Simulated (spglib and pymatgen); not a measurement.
Tm(BRh)$_{4}$: a form to analyse

A powder of Tm(BRh)₄ is tetragonal.

Simulated powder pattern, Cu Kα, λ = 1.54184 Å (kinematic, ideal powder, no thermal factors, no anomalous dispersion; the 18 strongest lines at most, above 1 %, up to 2θ = 90°):

```csv
2θ (°),I/Imax (%)
23.62,24
29.27,38
33.66,13
33.86,25
35.81,70
39.73,100
40.08,72
41.70,13
45.19,30
48.34,10.0
54.62,17
64.29,23
64.54,18
70.76,17
71.24,27
72.76,13
81.92,13
84.57,15
```

Question: What lattice and cell parameters give these lines?

Answer: Centring P, a = 5.326 Å, b = 5.326 Å, c = 7.445 Å, α = 90.00°, β = 90.00°, γ = 90.00°. Lines: 23.62° (110), 29.27° (102), 33.66° (200), 33.86° (112), 35.81° (201), 39.73° (211), 40.08° (103), 41.70° (202), 45.19° (212), 48.34° (220), 54.62° (222), 64.29° (321), 64.54° (303), 70.76° (400), 71.24° (224), 72.76° (205), 81.92° (421), 84.57° (413). The structure behind the pattern has space group P4₂/nmc, origin choice 1 (No. 137); the lines alone need not fix it.

Structure: Materials Project mp-1105638, relaxed with DFT. Worked out with spglib and pymatgen to 0.01 Å.
